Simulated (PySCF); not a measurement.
Ligand exchange on a metal centre used in film growth or etching (Sc Br-H). All species are isolated molecules in the gas phase.

Level of theory: PBE-D3(BJ)/def2-TZVP // BP86-D3(BJ)/def2-SVP (PySCF 2.14.0). All candidates: neutral, multiplicity 1. 

```
Property          Value
-------------  --------
HOMO–LUMO gap   2.68 eV
LUMO           -3.52 eV
dipole moment    0.00 D
```

Which member has these values?
A) [Sc(Br)3]
B) [Sc(Br)2(H)]
C) [Sc(H)3]

C, [Sc(H)3]. The others give [Sc(Br)2(H)]: 2.85 eV, -4.05 eV, 0.11 D; [Sc(Br)3]: 3.11 eV, -4.22 eV, 0.00 D
